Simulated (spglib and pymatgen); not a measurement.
EuGe₂: one structure

```
CELL_PARAMETERS angstrom
      4.35825     0.00000     0.00000
     -2.17912     3.77436     0.00000
      0.00000     0.00000     4.29063
ATOMIC_POSITIONS crystal
  Eu 0.00000 0.00000 0.00000
  Ge 0.66667 0.33333 0.51573
  Ge 0.33333 0.66667 0.48427
```

Compute the reciprocal basis b1, b2, b3 (a_i·b_j = 2π δ_ij).

rows in 1/Å:
```
1.4417  0.8324  0.0000
0.0000  1.6647  0.0000
0.0000  0.0000  1.4644
```

Zone volume 3.515 Å⁻³.

Reduce the Γ-centred 12×12×10 Monkhorst–Pack mesh by symmetry and time reversal: how many points are left?

162 of 1440.

Structure: Materials Project mp-22116, relaxed with DFT. Analysis: spglib and pymatgen, 0.01 Å.
